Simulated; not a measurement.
Output of an unnamed-code run (abridged):

```
WARN dft: RAYON_NUM_THREADS=1 ignored (pool sized by the plan → 1); use --threads N
basis.fft_grid_basis auto: the FFT boxes are laid along the combinations [[1, 0, 1], [0, 1, 1], [0, 0, 1]] of the cell's own vectors, 3.689, 3.689 and 9.987 Å …
Pseudopotentials: kind: paw
Pseudopotential: Ca, paw, valence charge 10
Pseudopotential: Si, paw, valence charge 4
Pseudopotential: O, paw, valence charge 6
Crystal: 12 atoms, lattice volume = 131.220 Å³
Basis set: ecut = 420.4159175005146 eV, 2581 PW (Γ), FFT grids on a1+a3, a2+a3, a3, exchange–correlation on 50×50×144 points (8 copies of the dense FFT grid, shifted against one another)
Bands: 52, of which v1, the nominal top of the filled ones, is band 40 counted from 1 (39 counted from 0)
Symmetry: 1 space group operations
Space group: P1 (ITA 1), of the structure as read, at distance tolerance 5.1e-5 Å
k-points: 52 of 96 (time reversal used)
Initial density: superposition of atomic densities (neutral atoms: chi_scale 0, normalization atom), corrected by the library's trained network
Initial wavefunctions: pseudopotential atomic-orbital guess
Eigensolver: davidson
Functional: x = pbe(κ = 0.804, μ = 0.2195149727645171), c = pbe(β = 0.06672455060314922)
SCF iter   1: F=—  HF=-10710.629582 eV  |F-HF|=—  |Δ(HF+E_count)|=         —  Δρ=1.84e-3  dr2=4.17e-3  ethr=1.77e-3  ⟨swp⟩=10.9  Hψ=14284  notcnv=0  defer=1
all-band conjugate gradients solve this SCF's bands
preconditioner: auto → Resta (q_TF=auto, 2.512 Å⁻¹)
SCF iter   2: F=—  HF=-10710.629957 eV  |F-HF|=—  |Δ(HF+E_count)|=   3.75e-4  S|Δr|=    0.00e0  Δρ=9.07e-4  dr2=5.13e-4  ethr=5.21e-6  ⟨swp⟩=2.0  Hψ=4939  notcnv=0  defer=1
SCF iter   3: F=—  HF=-10710.630162 eV  |F-HF|=—  |Δ(HF+E_count)|=   2.05e-4  S|Δr|=    0.00e0  Δρ=4.24e-4  dr2=1.21e-4  ethr=6.41e-7  ⟨swp⟩=2.0  Hψ=3604  notcnv=0  defer=1
SCF iter   4: F=—  HF=-10710.630299 eV  |F-HF|=—  |Δ(HF+E_count)|=   1.37e-4  S|Δr|=    0.00e0  Δρ=1.53e-4  dr2=2.09e-5  ethr=1.51e-7  ⟨swp⟩=2.0  Hψ=3397  notcnv=0  defer=1
SCF iter   5: F=—  HF=-10710.630334 eV  |F-HF|=—  |Δ(HF+E_count)|=   3.48e-5  S|Δr|=    0.00e0  Δρ=3.90e-5  dr2=1.85e-6  ethr=2.62e-8  ⟨swp⟩=2.0  Hψ=4295  notcnv=0  defer=1
SCF iter   6: F=—  HF=-10710.630334 eV  |F-HF|=—  |Δ(HF+E_count)|=   4.76e-7  S|Δr|=    0.00e0  Δρ=1.77e-5  dr2=3.98e-7  ethr=2.31e-9  ⟨swp⟩=2.0  Hψ=3326  notcnv=0  defer=1
SCF iter   7: F=-10710.630335 eV  HF=-10710.630335 eV  |F-HF|=4.17e-8  |Δ(HF+E_count)|=   2.35e-7  S|Δr|=    0.00e0  Δρ=8.21e-6  dr2=7.26e-8  ethr=1.25e-10  ⟨swp⟩=10.2  Hψ=12690  notcnv=0
SCF 1 converged in 7 iterations: F = -10710.630335 eV  dr2 = 7.26e-8
SCF converged after 7 iterations
Stability not checked (fill_not_monotonic)
Free energy (F): -10710.630335 eV
Harris-Foulkes:  -10710.630335 eV  (|F-HF|=4.17e-8)
Internal energy: -10710.630335 eV  (E = F + TS)
E sigma→0 (E₀):  -10710.630335 eV
Fermi energy:    10.651857 eV
Step filling:    the computed levels leave a gap of 3.3133 eV = 33.4 smearing widths
--- Per-component energies (eV) ---
  E_band       = -243.304911
  E_kinetic    = 2165.101502
  E_local      = -3943.680378  (includes V_loc(G=0)·N_el)
  E_nonlocal   = 566.022974
  E_hartree    = 1349.330677
  E_xc         = -1048.050089
  E_vxc        = -1279.781363  (∫ρ·V_xc dr)
  E_paw        = -4707.748809  (= ΣΔE_a)
  E_vpaw       = -449.645429  (= ΣTr[D̂ρ^β])
  E_aug_tail   = 0.017442  (compensation charges beyond the density's cutoff)
  E_ewald      = -5091.623655
  E_smearing   = 0.000000  (= −TS)
  E_closure    = -0.000000  (closes the sum)
  Σ components = -10710.630335   (vs F -10710.630335, Δ=0.00e0)
--- Forces (eV/Å), atoms counted from 1 ---
  atom   1  Ca     0.07785158    -0.02234563     0.00880747
  atom   2  Ca    -0.02710876     0.06207044     0.00494909
  atom   3  Ca    -0.10116196     0.07212144     0.10919361
  atom   4  Si     0.05340021     0.20367308    -0.33846954
  atom   5  Si    -0.12535691    -0.01211073     0.27677803
  atom   6  O      0.14794137    -0.04782744    -0.24182244
  atom   7  O      0.13672454    -0.00309131     0.56238743
  atom   8  O     -0.23242878    -0.17502274     0.21644605
  atom   9  O      0.05520017     0.10540270    -0.07284153
  atom  10  O     -0.08948078     0.02351333     0.10082884
  atom  11  O      0.06554176    -0.10208830    -1.23714021
  atom  12  O      0.03887726    -0.10430385     0.61100614
  max |Σ_I F_I| component: 1.23e-4 eV/Å
--- Stress (GPa, compression-positive) ---
      -10.286629      -0.033376       0.059566
       -0.033376     -10.047378      -0.088687
        0.059566      -0.088687     -11.433392
  P = ⅓ Tr σ = -10.5891 GPa (-105.891 kbar)
  The stress holds the Pulay correction. Without it, at fixed plane waves, as pw.x and ABINIT print it: P = -11.2409 GPa
--- Band table (eV; the first three rows and the last of 52) ---
  k-point 0: bands = ["-29.6754", "-29.5998", "-29.5423", "-11.5594", "-11.2682", "-10.6847", "-10.6777", "-10.6216", "-10.5740", "-10.5653", "-10.5334", "-10.5319", "-10.2144", "-9.3016", "-8.0545", "-7.8055", "-7.7698", "-7.4555", "-7.1644", [...]
  k-point 1: bands = ["-29.6680", "-29.5932", "-29.5364", "-11.4309", "-11.2039", "-10.8760", "-10.7535", "-10.7379", "-10.6592", "-10.6525", "-10.5760", "-10.5511", "-9.7075", "-9.1863", "-8.0368", "-7.9929", "-7.8839", "-7.4115", "-7.2160", [...]
  k-point 2: bands = ["-29.6544", "-29.5805", "-29.5243", "-11.1567", "-11.1038", "-10.9116", "-10.8836", "-10.8398", "-10.7222", "-10.6984", "-10.6557", "-10.5713", "-9.0211", "-8.8649", "-8.4454", "-8.3073", "-7.9429", "-7.5620", "-7.4817", [...]
  k-point 51: bands = ["-29.6752", "-29.6002", "-29.5421", "-11.5243", "-11.3085", "-10.7282", "-10.6832", "-10.6766", "-10.5695", "-10.5605", "-10.5369", "-10.5354", "-9.9052", "-9.5801", "-7.9306", "-7.8027", "-7.7698", "-7.3624", "-7.3095", [...]
```

The structure:

```xyz
12
Lattice="-1.8447 1.8447 9.6399 1.8447 -1.8447 9.6399 1.8447 1.8447 -9.6399" Properties=species:S:1:pos:R:3 pbc="T T T"
Ca    -0.0209    -0.0020     9.6354
Ca     0.0207    -0.0264     6.0848
Ca     0.0291    -0.0277    13.1996
Si    -0.0081    -0.0163     1.8926
Si     0.0156    -0.0050    17.3815
O     -0.0170     0.0107     0.0128
O     -0.0163     1.8623     1.8072
O      1.8470     0.0325     1.8590
O      1.8474    -0.0078     7.7954
O      0.0049     1.8297     7.7707
O     -0.0124     0.0244     3.7588
O     -0.0006     0.0151    15.5613
```

Reconstruct the input of this run.

Other spellings and defaults could give the same log, and not every line can be read from it. The input that was run (DFT, PBE, plane waves, default PAW files):

Input for the unnamed code:
```yaml
# Ca3Si2O7
crystal:
  lattice:
    - [-1.844731, 1.844731, 9.639901]
    - [1.844731, -1.844731, 9.639901]
    - [1.844731, 1.844731, -9.639901]
  atoms:
    - { symbol: Ca, position_ang: [-0.020916, -0.002033, 9.635428] }
    - { symbol: Ca, position_ang: [0.020709, -0.026376, 6.084821] }
    - { symbol: Ca, position_ang: [0.029125, -0.027715, 13.199569] }
    - { symbol: Si, position_ang: [-0.008132, -0.016315, 1.892563] }
    - { symbol: Si, position_ang: [0.015581, -0.005021, 17.381455] }
    - { symbol: O, position_ang: [-0.017047, 0.010672, 0.012831] }
    - { symbol: O, position_ang: [-0.016289, 1.862337, 1.807173] }
    - { symbol: O, position_ang: [1.847033, 0.032489, 1.859016] }
    - { symbol: O, position_ang: [1.847422, -0.007783, 7.795354] }
    - { symbol: O, position_ang: [0.004896, 1.829722, 7.770724] }
    - { symbol: O, position_ang: [-0.012362, 0.024356, 3.758819] }
    - { symbol: O, position_ang: [-0.000559, 0.015136, 15.561336] }
basis:
  ecutwfc: 30.9 Ry
kpoints:
  mp_grid: { grid: [4, 4, 6] }
hamiltonian:
  xc: pbe
  pseudopotentials: { kind: paw }
scf:
  occupations: { method: cold, width: 0.0073 Ry }
output:
  forces: true
  eigenvalues: true
  stress: true
```

The starting cell was generated: these elements placed on a structure prototype, without a prior relaxation; it need not be a known phase or ordering of this composition. Its atoms were displaced at random. With a pressure of about -11 GPa the cell is away from its equilibrium volume at this level. Forces in this geometry exceed 1 eV/Å. The unnamed code's pressure includes its estimate of the finite-basis (Pulay) stress. Without the estimate this run gives -11.24 GPa.

The unnamed code is a first-principles code.
